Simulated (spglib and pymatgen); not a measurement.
## Dy₄In(NiGe₂)₂ in C2/m

Space group C2/m (No. 12); a = 15.519 Å, b = 4.242 Å, c = 7.059 Å, α = γ = 90.00°, β = 108.72°

```
atom  site  symmetry       x       y       z
----  ----  --------  ------  ------  ------
Dy      4i         m  0.3443  0.0000  0.0620
Dy      4i         m  0.0918  0.5000  0.3910
In      2a       2/m  0.0000  0.0000  0.0000
Ni      4i         m  0.2166  0.0000  0.6439
Ge      4i         m  0.0654  0.0000  0.6623
Ge      4i         m  0.2042  0.0000  0.2726
```

Question: Generate every atomic position in the conventional cell.

Answer: 22 atoms, in fractional coordinates:

| atom | x | y | z |
|---|---|---|---|
| Dy | 0.1557 | 0.5000 | 0.9380 |
| Dy | 0.3443 | 0.0000 | 0.0620 |
| Dy | 0.6557 | 0.0000 | 0.9380 |
| Dy | 0.8443 | 0.5000 | 0.0620 |
| Dy | 0.0918 | 0.5000 | 0.3910 |
| Dy | 0.4082 | 0.0000 | 0.6090 |
| Dy | 0.5918 | 0.0000 | 0.3910 |
| Dy | 0.9082 | 0.5000 | 0.6090 |
| In | 0.0000 | 0.0000 | 0.0000 |
| In | 0.5000 | 0.5000 | 0.0000 |
| Ni | 0.2166 | 0.0000 | 0.6439 |
| Ni | 0.2834 | 0.5000 | 0.3561 |
| Ni | 0.7166 | 0.5000 | 0.6439 |
| Ni | 0.7834 | 0.0000 | 0.3561 |
| Ge | 0.0654 | 0.0000 | 0.6623 |
| Ge | 0.4346 | 0.5000 | 0.3377 |
| Ge | 0.5654 | 0.5000 | 0.6623 |
| Ge | 0.9346 | 0.0000 | 0.3377 |
| Ge | 0.2042 | 0.0000 | 0.2726 |
| Ge | 0.2958 | 0.5000 | 0.7274 |
| Ge | 0.7042 | 0.5000 | 0.2726 |
| Ge | 0.7958 | 0.0000 | 0.7274 |

The structure is the DFT-relaxed one (GGA, GGA+U or r2SCAN) of Materials Project entry mp-20748. Worked out with spglib and pymatgen to 0.01 Å.
